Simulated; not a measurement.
# 2H-VOSe monolayer in a perpendicular field

What dipole does a perpendicular field induce in the 2H-VOSe monolayer? A positive field points along +c.

Program: an electronic-structure code. Level of theory: plane-wave DFT, PBE-D3(BJ), built-in PAW (set soft_1); PAW set soft_1. Results are calculated unless marked as measured.

## 1. Set-up

The cell holds 3 atoms: 1 Se, 1 V and 1 O. Its edges and angles: a = 3.073 Å, b = 3.073 Å, c = 36.838 Å, α = 90.0°, β = 90.0°, γ = 120.0°. Vacuum lies along c.

## 2. Relaxing the slab

The starting cell is a guess, so the in-plane lattice and the atoms are relaxed first, with the slab cut off from its images along the normal.

The input, input.yaml:

```yaml
crystal:
  lattice:
    - [3.072714, 0.0, 0.0]
    - [-1.536357, 2.6610483826, 0.0]
    - [0.0, 0.0, 36.837814808]
  atoms:
    - { symbol: Se, position: [0.3333333333, 0.6666666667, 0.4601250125] }
    - { symbol: V, position: [0.0, 0.0, 0.51161106], spin: 1.0 }
    - { symbol: O, position: [0.3333333333, 0.6666666667, 0.5398749875] }
  periodic: [true, true, false]
magnetization:
  spin_polarized: true
kpoints:
  mp_grid: { grid: [12, 12, 1] }
hamiltonian:
  xc: pbe
  dispersion: d3bj
  pseudopotentials: { kind: paw, paw: { folder: soft_1 } }
scf:
  occupations: { method: fermi_dirac, width: 0.05 }
  convergence: { dr2_threshold: 1.0e-09 }
relax:
  f_tol: 0.004
  max_steps: 90
  cell: {}
output:
  write_potential: true
  write_density: true
  volumetric_format: npy
```

Run with:

```
$ dft run input.yaml --threads 2 --pin off --max-ram 3072MiB --backend cpu --events-out ev --progress --plain --runs-dir out
```

Numbers of over 12 decimals in the logs are rounded to 6 here.

The program printed:

```text
Warning: relax.cell: scf.convergence.dr2_threshold = 1e-9 eV is looser than the 1.79225332134e-10 eV advised for a relaxation that steers and ends on the stress (1e-10 eV for each atom of the cell: 3, times the square of relax.cell.stress_2d_tol = 0.05 N/m over 12.9 Å (the atoms' height at the walk's start and 5 Å past either face), 3.865e-2 GPa, over a crystal's default 0.05). What an SCF threshold leaves in a stress goes as its square root, and in the free energy as the threshold itself, and one threshold admits the most on a small cell: [figures from the program's tests cut] Set scf.convergence.dr2_threshold to 1.79225332134e-10 eV or tighter. [rest of the remark cut]
Engine: dft, aarch64-unknown-linux-gnu
Pseudopotentials: kind: paw
Pseudopotential: Se, paw, valence charge 16, recommended cutoff 420 eV (normal), soft_1/Se.paw
Pseudopotential: V, paw, valence charge 13, recommended cutoff 420 eV (normal), soft_1/V.paw
Pseudopotential: O, paw, valence charge 6, recommended cutoff 420 eV (normal), soft_1/O.paw
Functional definition: PBE
  parameter kappa = 0.804
  parameter beta = 0.066725
  exchange = pbe_x(kappa = kappa, mu = beta*pi^2/3)
  correlation = pbe_c(beta = beta)
Crystal: 3 atoms, lattice volume = 301.210 Å³
Basis set: ecut = 420 eV, 5859 PW (Γ), exchange–correlation on 48×48×500 points (8 copies of the dense FFT grid, shifted against one another)
Bands: 22, of which v1, the nominal top of the filled ones, is band 18 counted from 1 (17 counted from 0)
Symmetry: 6 space group operations
Space group: P3m1 (ITA 156), of the structure as read, at distance tolerance 6.7e-5 Å
Magnetic group: BNS 156.49 (UNI 1279), of the structure as read, at distance tolerance 6.7e-5 Å
k-points: 19 of 144 (time reversal used)
Non-local potential: Se, projectors of the file, l = 0: 2, l = 1: 2, l = 2: 3, l = 3: 1
Non-local potential: V, projectors of the file, l = 0: 3, l = 1: 2, l = 2: 3, l = 3: 1
Non-local potential: O, projectors of the file, l = 0: 2, l = 1: 2, l = 2: 1
PAW form: soft (Blöchl's): semilocal exchange-correlation on the pseudo side does not see the compensation charge
PAW one-centre angular grid: Se, 590 points (default); XC on 64 Gauss nodes
PAW one-centre angular grid: V, 590 points (default); XC on 64 Gauss nodes
PAW one-centre angular grid: O, 110 points (default); XC on 64 Gauss nodes
Initial density: superposition of atomic densities (neutral atoms: chi_scale 0, normalization atom)
Starting moments: Σ|m| = 1 μB on 1 of 3 sites
Initial wavefunctions: pseudopotential atomic-orbital guess
Functional: x = pbe(κ = 0.804, μ = 0.219515), c = pbe(β = 0.066725)
SCF iter   1: F=—  HF=-8953.239711 eV  |F-HF|=—  |Δ(HF+E_count)|=         —  Δρ=2.57e-2 (↑2.57e-2 ↓2.37e-2)  dr2=1.21e1  dr2_m=2.61e-2  M=0.933 μB ∫|m|=1.025 μB  β_m=0.30  ethr=3.10e-3  ⟨swp⟩=13.2  Hψ=5772  notcnv=0
Mixer restart at iter 1: flushing history
preconditioner: auto → LDOS  [metal: Δε(μ)=0.102 eV  Ē_g=7.362 eV  σ=0.050 eV  W_gap=0.40  n_scr=22 (ndim 8)  ℏωp=8.3 eV  f_vac=0.816  D(μ)=1.72/eV (n_scr^D=10)]
spin=Collinear: LDOS preconditioning applied to the charge; magnetization (m = ρ↑ − ρ↓) channel mixes plain (no charge-response kernel on spin).
SCF iter   2: F=—  HF=-8951.438402 eV  |F-HF|=—  |Δ(HF+E_count)|=    1.80e0  Δρ=1.36e-2 (↑1.36e-2 ↓1.23e-2)  dr2=3.32e0  dr2_m=1.42e-2  M=0.891 μB ∫|m|=1.052 μB  β_m=0.44  ethr=3.10e-3  ⟨swp⟩=3.1  Hψ=1940  notcnv=0
SCF iter   3: F=—  HF=-8950.801905 eV  |F-HF|=—  |Δ(HF+E_count)|=   6.36e-1  Δρ=3.22e-3 (↑2.61e-3 ↓3.22e-3)  dr2=4.26e-2  dr2_m=2.76e-3  M=0.828 μB ∫|m|=1.052 μB  β_m=0.46  ethr=3.10e-3  ⟨swp⟩=3.2  Hψ=1857  notcnv=0
SCF iter   4: F=—  HF=-8950.827130 eV  |F-HF|=—  |Δ(HF+E_count)|=         —  Δρ=2.08e-3 (↑1.58e-3 ↓2.08e-3)  dr2=1.01e-2  dr2_m=4.10e-3  M=0.795 μB ∫|m|=0.993 μB  β_m=0.46  ethr=1.22e-4  ⟨swp⟩=3.3  Hψ=2128  notcnv=0
SCF iter   5: F=—  HF=-8950.837084 eV  |F-HF|=—  |Δ(HF+E_count)|=   9.95e-3  Δρ=1.06e-3 (↑8.80e-4 ↓1.06e-3)  dr2=2.03e-3  dr2_m=1.37e-3  M=0.798 μB ∫|m|=0.995 μB  β_m=0.67  ethr=2.89e-5  ⟨swp⟩=3.0  Hψ=1524  notcnv=0
SCF iter   6: F=—  HF=-8950.841974 eV  |F-HF|=—  |Δ(HF+E_count)|=   4.89e-3  Δρ=1.84e-4 (↑1.84e-4 ↓1.79e-4)  dr2=1.27e-4  dr2_m=4.62e-5  M=0.806 μB ∫|m|=1.004 μB  β_m=0.66  ethr=5.81e-6  ⟨swp⟩=3.1  Hψ=1536  notcnv=0
SCF iter   7: F=—  HF=-8950.842169 eV  |F-HF|=—  |Δ(HF+E_count)|=   1.95e-4  Δρ=8.81e-5 (↑8.81e-5 ↓8.81e-5)  dr2=1.22e-5  dr2_m=1.69e-5  M=0.808 μB ∫|m|=1.007 μB  β_m=0.77  ethr=3.64e-7  ⟨swp⟩=3.6  Hψ=1942  notcnv=0
SCF iter   8: F=—  HF=-8950.842205 eV  |F-HF|=—  |Δ(HF+E_count)|=   3.59e-5  Δρ=5.19e-5 (↑5.19e-5 ↓3.42e-5)  dr2=2.86e-6  dr2_m=4.65e-6  M=0.811 μB ∫|m|=1.010 μB  β_m=0.89  ethr=3.48e-8  ⟨swp⟩=3.3  Hψ=1864  notcnv=0
SCF iter   9: F=—  HF=-8950.842210 eV  |F-HF|=—  |Δ(HF+E_count)|=   5.23e-6  Δρ=1.61e-5 (↑1.53e-5 ↓1.61e-5)  dr2=1.13e-6  dr2_m=4.57e-7  M=0.812 μB ∫|m|=1.012 μB  β_m=0.85  ethr=8.18e-9  ⟨swp⟩=3.2  Hψ=1844  notcnv=0
SCF iter  10: F=—  HF=-8950.842210 eV  |F-HF|=—  |Δ(HF+E_count)|=   6.15e-7  Δρ=4.58e-6 (↑4.58e-6 ↓3.94e-6)  dr2=1.95e-7  dr2_m=1.12e-8  M=0.813 μB ∫|m|=1.013 μB  β_m=0.78  ethr=3.23e-9  ⟨swp⟩=3.0  Hψ=1731  notcnv=0
SCF iter  11: F=—  HF=-8950.842210 eV  |F-HF|=—  |Δ(HF+E_count)|=  3.46e-11  Δρ=1.03e-6 (↑1.03e-6 ↓9.77e-7)  dr2=1.01e-8  dr2_m=4.65e-10  M=0.813 μB ∫|m|=1.013 μB  β_m=0.71  ethr=5.58e-10  ⟨swp⟩=3.0  Hψ=1757  notcnv=0
SCF iter  12: F=—  HF=-8950.842210 eV  |F-HF|=—  |Δ(HF+E_count)|=   2.78e-8  Δρ=3.02e-7 (↑3.02e-7 ↓2.95e-7)  dr2=8.64e-10  dr2_m=1.27e-10  M=0.813 μB ∫|m|=1.013 μB  β_m=0.78  ethr=2.88e-11  ⟨swp⟩=3.5  Hψ=1859  notcnv=0
SCF iter  13: F=-8950.842210 eV  HF=-8950.842210 eV  |F-HF|=4.74e-9  |Δ(HF+E_count)|=   1.63e-8  Δρ=2.10e-7 (↑2.10e-7 ↓2.00e-7)  dr2=9.78e-10  dr2_m=1.38e-11  M=0.813 μB ∫|m|=1.013 μB  ethr=2.47e-12  ⟨swp⟩=8.0  Hψ=5882  notcnv=0
SCF 1 converged in 13 iterations: F = -8950.842210 eV  dr2 = 9.78e-10
  greatest PAW one-centre occupation: 1.000 electrons in one spin orbital (limit 2), on the Se atom at site 0 (counted from 0), in its partial waves of l = 2
relax step   1: F+E_penalty+E_count = -8950.84221040 eV  Δ(F+E_penalty+E_count) = +0.000e0 eV  max|allowed force component| = 2.295e0 eV/Å  Δτ_max = 0.0000 Å  P = -6.316 N/m  Ω = 301.210 Å³  fix = [c, alpha, beta]  reactions: c -0.000 N/m  (13 SCF iters, accepted)
Crystal: 3 atoms, lattice volume = 301.709 Å³
Initial density: handed on by an earlier stage of this run
Starting moments: Σ|m| = 1 μB on 1 of 3 sites; this step starts from the density that it was given
[...]
SCF iter  11: F=—  HF=-8951.176179 eV  |F-HF|=—  |Δ(HF+E_count)|=   1.29e-8  Δρ=9.77e-8 (↑7.53e-8 ↓9.77e-8)  dr2=1.25e-11  dr2_m=1.62e-11  M=0.673 μB ∫|m|=0.782 μB  β_m=0.86  ethr=3.53e-12  ⟨swp⟩=2.8  Hψ=1683  notcnv=0
SCF iter  12: F=-8951.176179 eV  HF=-8951.176179 eV  |F-HF|=4.73e-11  |Δ(HF+E_count)|=   3.41e-9  Δρ=2.88e-8 (↑2.88e-8 ↓2.10e-8)  dr2=2.74e-12  dr2_m=1.10e-12  M=0.673 μB ∫|m|=0.782 μB  ethr=1.00e-12  ⟨swp⟩=7.5  Hψ=5371  notcnv=0
SCF 3 converged in 12 iterations: F = -8951.176179 eV  dr2 = 2.74e-12
relax step   3: F+E_penalty+E_count = -8951.17617925 eV  Δ(F+E_penalty+E_count) = -1.148e-1 eV  max|allowed force component| = 2.392e-1 eV/Å  Δτ_max = 0.0883 Å  P = -1.038 N/m  Ω = 291.175 Å³  energy of the carried Pulay correction = +2.309e-3 eV  fix = [c, alpha, beta]  reactions: c -0.000 N/m  (12 SCF iters, accepted)
[...]
relax step   4: F+E_penalty+E_count = -8951.18038222 eV  Δ(F+E_penalty+E_count) = -4.203e-3 eV  max|allowed force component| = 1.063e-2 eV/Å  Δτ_max = 0.0084 Å  P = +0.087 N/m  Ω = 288.649 Å³  energy of the carried Pulay correction = +2.903e-3 eV  fix = [c, alpha, beta]  reactions: c +0.000 N/m  (10 SCF iters, accepted)
[...]
relax step   5: F+E_penalty+E_count = -8951.18034449 eV  Δ(F+E_penalty+E_count) = +3.773e-5 eV  max|allowed force component| = 1.397e-3 eV/Å  Δτ_max = 0.0009 Å  P = +0.002 N/m  Ω = 288.928 Å³  energy of the carried Pulay correction = +2.837e-3 eV  fix = [c, alpha, beta]  reactions: c +0.000 N/m  (7 SCF iters, accepted)
Initial wavefunctions: pseudopotential atomic-orbital guess (no wavefunctions were taken with the density)
iter 1 solved again at ethr=1.16e-7 eV; its pass at ethr=3.10e-3 eV (dr2=4.07e-5 eV) is discarded
SCF iter   1: F=—  HF=-8951.177828 eV  |F-HF|=—  |Δ(HF+E_count)|=         —  Δρ=4.00e-5 (↑3.96e-5 ↓4.00e-5)  dr2=1.22e-5  dr2_m=9.34e-9  M=0.640 μB ∫|m|=0.738 μB  β_m=0.65  ethr=1.16e-7  ⟨swp⟩=6.5  Hψ=9916  notcnv=0
preconditioner: auto → LDOS  [metal: Δε(μ)=0.040 eV  Ē_g=8.618 eV  σ=0.050 eV  W_gap=0.19  n_scr=18 (ndim 8)  ℏωp=9.0 eV  f_vac=0.830  D(μ)=2.08/eV (n_scr^D=12)]
spin=Collinear: LDOS preconditioning applied to the charge; magnetization (m = ρ↑ − ρ↓) channel mixes plain (no charge-response kernel on spin).
SCF iter   2: F=—  HF=-8951.177804 eV  |F-HF|=—  |Δ(HF+E_count)|=   2.40e-5  Δρ=1.77e-5 (↑1.71e-5 ↓1.77e-5)  dr2=3.02e-6  dr2_m=2.62e-9  M=0.640 μB ∫|m|=0.738 μB  β_m=0.53  ethr=3.48e-8  ⟨swp⟩=2.5  Hψ=1260  notcnv=0
SCF iter   3: F=—  HF=-8951.177804 eV  |F-HF|=—  |Δ(HF+E_count)|=   5.96e-7  Δρ=9.22e-6 (↑9.22e-6 ↓8.88e-6)  dr2=8.47e-7  dr2_m=3.18e-10  M=0.640 μB ∫|m|=0.738 μB  β_m=0.68  ethr=8.64e-9  ⟨swp⟩=2.4  Hψ=1050  notcnv=0
SCF iter   4: F=—  HF=-8951.177805 eV  |F-HF|=—  |Δ(HF+E_count)|=   9.70e-7  Δρ=2.02e-6 (↑2.02e-6 ↓1.65e-6)  dr2=1.11e-7  dr2_m=1.72e-9  M=0.640 μB ∫|m|=0.738 μB  β_m=0.63  ethr=2.42e-9  ⟨swp⟩=2.5  Hψ=1232  notcnv=0
SCF iter   5: F=—  HF=-8951.177806 eV  |F-HF|=—  |Δ(HF+E_count)|=   3.36e-7  Δρ=7.54e-7 (↑7.30e-7 ↓7.54e-7)  dr2=2.03e-9  dr2_m=8.59e-10  M=0.640 μB ∫|m|=0.738 μB  β_m=0.75  ethr=3.17e-10  ⟨swp⟩=3.1  Hψ=1362  notcnv=0
SCF iter   6: F=—  HF=-8951.177806 eV  |F-HF|=—  |Δ(HF+E_count)|=   1.05e-7  Δρ=4.93e-7 (↑4.93e-7 ↓2.77e-7)  dr2=5.26e-10  dr2_m=3.15e-10  M=0.640 μB ∫|m|=0.738 μB  β_m=0.84  ethr=5.81e-12  ⟨swp⟩=3.8  Hψ=1945  notcnv=0
SCF iter   7: F=-8951.177806 eV  HF=-8951.177806 eV  |F-HF|=2.60e-9  |Δ(HF+E_count)|=   4.54e-9  Δρ=2.15e-7 (↑1.46e-7 ↓2.15e-7)  dr2=3.37e-10  dr2_m=8.82e-12  M=0.640 μB ∫|m|=0.738 μB  ethr=1.50e-12  ⟨swp⟩=10.5  Hψ=6653  notcnv=0
SCF 6 converged in 7 iterations: F = -8951.177806 eV  dr2 = 3.37e-10
relax step   6: F+E_penalty+E_count = -8951.17780567 eV  Δ(F+E_penalty+E_count) = +2.539e-3 eV  max|allowed force component| = 1.001e-3 eV/Å  Δτ_max = 0.0000 Å  P = -0.034 N/m  Ω = 288.928 Å³  fix = [c, alpha, beta]  reactions: c -0.000 N/m  stress off target by 3.35e-2 N/m on what of the cell is left free  SCF on the basis re-selected at this cell (its energy is not comparable with the rows above)  (7 SCF iters)
basis re-selected at this cell: Δ(F+E_penalty+E_count) = +2.539e-3 eV, ΔP = -0.035 N/m vs the last step (what re-selecting the basis moved, of the pressure what is left beyond the Pulay correction that the steps carried, after the strain that the cell walked since its last selection, with what the two solves' SCF thresholds leave and, on support functions, any second-order correction that the steps lacked; it is no m [...]
WARN: The output density's exchange-correlation potential varies sharply where the density is thin. Do not read a vacuum level from v_tot or v_xc, or from such a field of the output density. On a cell that repeats whose density bears no net charge and no dipole along the vacuum's axis use v_es (v_loc + v_h of the components); under efield.dipole_correction with no amplitude use v_es + v_field, which holds any externa [...]
SCF converged after 7 iterations
Magnetization: 0.6400 μB (17.8200 up, 17.1800 down)
Absolute magnetization: 0.7371 μB (∫|ρ↑−ρ↓|, with the PAW one-centre terms)
Spin contamination: 0.0087 ħ² per cell (⟨S²⟩ above its minimum at these occupations)
Per-site moments (μB) at R_I (Å): [(-0.034046, 1.028632), (0.425363, 0.808282), (0.053115, 0.808282)]
Free energy (F): -8951.177806 eV
Harris-Foulkes:  -8951.177806 eV  (|F-HF|=2.60e-9)
Internal energy: -8951.161127 eV  (E = F + TS)
E sigma→0 (E₀):  -8951.169466 eV
Entropy (-TS):   -0.016679 eV (-5.560 meV/atom)
Fermi energy:    -5.264779 eV
--- Per-component energies (eV) ---
  E_band       = -1140.895524
  E_kinetic    = 575.223894
  E_local      = -114888.560709  (includes V_loc(G=0)·N_el)
  E_nonlocal   = -221.709591
  E_hartree    = 57082.178860
  E_xc         = -272.261677
  E_vxc        = -327.951416  (∫ρ·V_xc dr)
  E_paw        = -3417.206680  (= ΣΔE_a)
  E_vpaw       = -442.255945  (= ΣTr[D̂ρ^β])
  E_aug_tail   = 0.001640  (compensation charges beyond the density's cutoff)
  E_ewald      = 52191.888939
  E_disp       = -0.715803  (pairwise vdW)
  E_smearing   = -0.016679  (= −TS)
  E_closure    = 0.000000  (closes the sum)
  Σ components = -8951.177806   (vs F -8951.177806, Δ=0.00e0)
--- Forces (eV/Å), atoms counted from 1 ---
  atom   1  Se     0.00000000    -0.00000000     0.00018370
  atom   2  V      0.00000000    -0.00000000     0.00081827
  atom   3  O      0.00000000    -0.00000000    -0.00100033
  max |Σ_I F_I| component: 1.63e-6 eV/Å
--- 2D stress c σ (N/m, compression-positive) ---
       -0.033542      -0.000000      -0.000000
       -0.000000      -0.033542      -0.000000
       -0.000000      -0.000000      -0.000000
  P = ½ c Tr σ = -0.0335 N/m
--- Band table (eV; the first three rows and the last of 38) ---
  k-point 0 ↑: bands = [... 14 lower, -8.7311, -6.0285, -6.0285, -4.4254, -2.9662, -2.9662, -2.0864, -2.0864]
  k-point 1 ↑: bands = [... 14 lower, -8.6182, -6.2408, -6.1044, -4.5336, -3.0949, -2.9426, -2.6453, -2.2080]
  k-point 2 ↑: bands = [... 14 lower, -8.3592, -6.9994, -6.2700, -4.9297, -3.7462, -3.0534, -2.9525, -2.3436]
  k-point 18 ↓: bands = [... 14 lower, -9.8499, -9.5148, -7.1320, -5.4274, -4.1709, -3.2505, -2.5694, -2.4208]
  the weakly bound empty levels are not read free of the cell's end (no_gap_told)
--- Relaxed structure (5 steps of the walk, 5 accepted, 1 SCFs on fresh bases) ---
  F+E_penalty+E_count = -8951.17780567 eV   max|allowed force component| = 1.001e-3 eV/Å   (the final SCF, on the basis selected at the relaxed cell)
  cell:  # Å, volume = 288.9284 Å³
    - [3.009420, 0.0, 0]
    - [-1.504710, 2.606234, 0]
    - [0, 0, 36.837814808]
  atoms:
    - { symbol: Se, position: [0.333333, 0.666667, 0.463302] }
    - { symbol: V, position: [3.8026424184079195e-19, -3.7007434155248937e-17, 0.511858] }
    - { symbol: O, position: [0.333333, 0.666667, 0.536450] }
```

The job ended after 82 s (2 threads of Arm Neoverse V2, shared host; peak memory 0.65 GiB).

The steps of the relaxation:

```csv
step,energy less that of the first step (eV),largest force component (eV/Å),volume (Å³)
1,0.0000,2.2953,301.21
2,-0.2191,1.4614,301.71
3,-0.3340,0.2392,291.18
4,-0.3382,0.0106,288.65
5,-0.3381,0.0014,288.93
6*,-0.3356,0.0010,288.93
```

Relaxation steps marked * repeat the geometry before them on a plane-wave basis chosen anew for their cell, so energy and pressure can jump there.

The run keeps the 6 symmetry operations that it works with, so distortions that break them were not tested.

```csv
cell as run,before,after,change
a (Å),3.073,3.009,-2.1 %
b (Å),3.073,3.009,-2.1 %
```

The atoms that moved most (Å, along periodic axes as changes of fractional coordinates times the final cell, across vacuum about the mean position):

```csv
atom,dx,dy,dz,length
O3,0.000,0.000,-0.126,0.126
Se1,0.000,0.000,0.117,0.117
V2,0.000,0.000,0.009,0.009
```

Final coordinates:

```xyz
3
Lattice="3.0094 0.0000 0.0000 -1.5047 2.6062 0.0000 0.0000 0.0000 36.8378" Properties=species:S:1:pos:R:3
Se    0.0000    1.7375   17.0671
V     0.0000    0.0000   18.8557
O     0.0000    1.7375   19.7616
```

Numbers from this step:

```yaml
energy_at_zero_smearing: -8951.1695 eV
total_moment: 0.6400 μB
site_moments: -0.03405, 0.4254, 0.05312 μB
```

Site moment by atom:

```csv
atom,site moment (μB)
Se1,-0.034
V2,0.425
O3,0.053
```

The lattice constant a goes from 3.073 to 3.009 Å.

(Part 1 of 2 ends here.)

[Logs are printed without paths, hosts, clocks, repeated set-up lines and the standing remarks that a program may print on its own settings, such as how far it seeks lower states.]

[Hosts, paths, dates, database ids (printed as entryN), source tags and the programs' standing remarks are cut or masked in the printed files.]

[Maps of the electrostatic potential energy from the program leave out the sawtooth potential of an applied field or a dipole correction, so their vacuum need not be flat; planar profiles and work functions include it.]
